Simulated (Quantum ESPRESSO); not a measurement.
KSc(WO₄)₂, space group P-3m1 (No. 164):

```yaml
crystal:
  lattice:
    - [5.93344, 0.00000, 0.00000]
    - [-2.96672, 5.13851, 0.00000]
    - [0.00000, 0.00000, 7.76386]
  atoms:
    - { symbol: K, position: [0.00000, 0.00000, 0.00000] }
    - { symbol: Sc, position: [0.00000, 0.00000, 0.50000] }
    - { symbol: W, position: [0.33333, 0.66667, 0.26574] }
    - { symbol: W, position: [0.66667, 0.33333, 0.73426] }
    - { symbol: O, position: [0.16442, 0.83558, 0.33914] }
    - { symbol: O, position: [0.83558, 0.16442, 0.66086] }
    - { symbol: O, position: [0.16442, 0.32884, 0.33914] }
    - { symbol: O, position: [0.83558, 0.67116, 0.66086] }
    - { symbol: O, position: [0.67116, 0.83558, 0.33914] }
    - { symbol: O, position: [0.32884, 0.16442, 0.66086] }
    - { symbol: O, position: [0.33333, 0.66667, 0.03663] }
    - { symbol: O, position: [0.66667, 0.33333, 0.96337] }
```
Geometry: a computed entry of the Materials Project; it was not checked against measured cells. It is KSc(WO4)2 in P-3m1; whether this form has been observed was not checked. Stability against distortions was not tested. Forces on the atoms reach 1.22 eV/Å at this level. The run has no spin polarisation.

```csv
site,Wyckoff letter,site symmetry
K,a,-3m
Sc,b,-3m
W,d,3m
O1,i,m
O2,d,3m
```

Cores are frozen. Against all-electron runs on small test molecules, this scheme's |Vzz| missed by +10 % on K, −11 % on Sc, −2 to +6 % on O. W had no test against all-electron runs. Spin–orbit coupling is left out, a limit on W.

Question: Where does symmetry force the field gradient to vanish or to be axial, and what does PBE PAW (JTH datasets; density from pw.x of a modified build of Quantum ESPRESSO, gradients reconstructed from it by a script) give?

Answer: 
```csv
site,by symmetry,Vzz (a.u.),η_Q
K,"axial, η = 0 (an axis of order 3 or more)",-0.109,0.00
Sc,"axial, η = 0 (an axis of order 3 or more)",-0.066,0.00
W,"axial, η = 0 (an axis of order 3 or more)",0.630,0.00
O1,η is free,0.298,0.34
O2,"axial, η = 0 (an axis of order 3 or more)",0.043,0.00
```
